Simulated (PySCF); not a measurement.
Gas-phase reaction: SnF2 + 4 Cl ⇌ SnCl4 + F2

Energies from PySCF, thermal terms from the rigid-rotor harmonic-oscillator model, ideal gas at 1 bar. † marks an energy on the PBE0/def2-TZVP geometry and frequencies; other levels use their own. MP2 and CCSD(T) freeze the core. Open shells (unrestricted): Cl (multiplicity 2); the rest are closed-shell singlets. Spin-orbit splitting is ignored; it lowers the true energy and changes the entropy of Cl. Sn: scalar-relativistic def2 core potential, no spin-orbit coupling. MP2 isn't extrapolated to the basis-set limit. CCSD(T) isn't extrapolated to the basis-set limit.

| level | ΔH°(298 K), kJ |
|---|---|
| CCSD(T)/def2-SVP† | … |
| CCSD(T)/def2-TZVPP† | -429 |
| HF/def2-TZVP† | -127 |
| MP2/def2-TZVPP† | -463 |
| PBE/def2-SVP | -519 |
| PBE/def2-TZVP† | … |
| ωB97X-V/def2-TZVP† | … |

Problem. Complete the blanks.

Solution. 
- CCSD(T)/def2-SVP†, ΔH°(298 K), kJ: -386
- PBE/def2-TZVP†, ΔH°(298 K), kJ: -490
- ωB97X-V/def2-TZVP†, ΔH°(298 K), kJ: -470
